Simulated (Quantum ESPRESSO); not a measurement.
# Electric field gradients in Cs2KSbCl6 (changed cell)

```
Cs2KCl6Sb
1.0
    0.00000     5.75174     5.58089
    5.75174     0.00000     5.58089
    5.75174     5.75174     0.00000
K Cs Sb Cl
1 2 1 6
Direct
  0.50000   0.50000   0.50000
  0.75000   0.75000   0.75000
  0.25000   0.25000   0.25000
  0.00000   0.00000   0.00000
  0.76690   0.23310   0.23310
  0.23310   0.76690   0.76690
  0.23310   0.76690   0.23310
  0.76690   0.23310   0.76690
  0.23655   0.23655   0.76345
  0.76345   0.76345   0.23655
```
The cell was made here from a computed Materials Project entry: strained by -2 % along the cube axis and by +1 % across it, atoms relaxed (PBE without dispersion, pw.x of a modified build of Quantum ESPRESSO, symmetry kept). The parent is Cs2KSbCl6 in Fm-3m; whether this form has been observed was not checked. Stability against distortions was not tested.

Computed: field gradients by PBE PAW (JTH datasets; density from pw.x of Quantum ESPRESSO, gradients reconstructed from it by a script), 25 Ha, k-mesh 4×4×4 through Γ.

```json
[
 {"site": "K (atom 1)", "site symmetry": "4/mmm", "Vzz (10²¹ V/m²)": "-0.81", "η_Q": "0.00", "∣C_Q∣ (MHz)": "1.14 (³⁹K)"},
 {"site": "Cs (atoms 2, 3)", "site symmetry": "-4m2", "Vzz (10²¹ V/m²)": "under 0.2", "η_Q": "–", "∣C_Q∣ (MHz)": "under 0.016 (¹³³Cs)"},
 {"site": "Sb (atom 4)", "site symmetry": "4/mmm", "Vzz (10²¹ V/m²)": "-1.84", "η_Q": "0.00", "∣C_Q∣ (MHz)": "24.1 (¹²¹Sb)"},
 {"site": "Cl1 (atoms 5, 6, 7, 8)", "site symmetry": "m2m", "Vzz (10²¹ V/m²)": "9.88", "η_Q": "0.04", "∣C_Q∣ (MHz)": "19.5 (³⁵Cl)"},
 {"site": "Cl2 (atoms 9, 10)", "site symmetry": "4mm", "Vzz (10²¹ V/m²)": "9.55", "η_Q": "0.00", "∣C_Q∣ (MHz)": "18.9 (³⁵Cl)"}
]
```

Quadrupole moments taken as inputs (sizes, barn, from the tables of PySCF and pymatgen): ³⁹K 0.0585, ¹³³Cs 0.00343, ¹²¹Sb 0.543, ³⁵Cl 0.0817.

Convention: |Vzz| is the largest principal value, η_Q = (Vxx − Vyy)/Vzz, |C_Q| = |eQVzz/h|. Cores are frozen. Against all-electron runs on small test molecules, this scheme's |Vzz| missed by +10 % on K, −3 to −9 % on Cl. Sb had no test against all-electron runs. Spin–orbit coupling is left out, a limit on Sb.
